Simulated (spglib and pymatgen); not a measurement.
## Tb(FeGe)2: one structure

```
CELL_PARAMETERS angstrom
     -1.96246     1.96246     5.43391
      1.96246    -1.96246     5.43391
      1.96246     1.96246    -5.43391
ATOMIC_POSITIONS crystal
  Tb 0.00000 0.00000 0.00000
  Fe 0.75000 0.25000 0.50000
  Fe 0.25000 0.75000 0.50000
  Ge 0.61462 0.61462 0.00000
  Ge 0.38538 0.38538 0.00000
```

**Question.** Give the reciprocal lattice vectors (with 2π) and the volume of the Brillouin zone.

**Answer.** rows in 1/Å:
```
0.0000  1.6008  0.5781
1.6008  0.0000  0.5781
1.6008  1.6008  0.0000
```

Zone volume 2.963 Å⁻³.

**Question.** Reduce the Γ-centred 8×8×8 Monkhorst–Pack mesh by symmetry and time reversal: how many points are left?

**Answer.** 59 of 512.

Coordinates from mp-20264 of the Materials Project (computed, not measured). (spglib and pymatgen; tolerance 0.01 Å.)
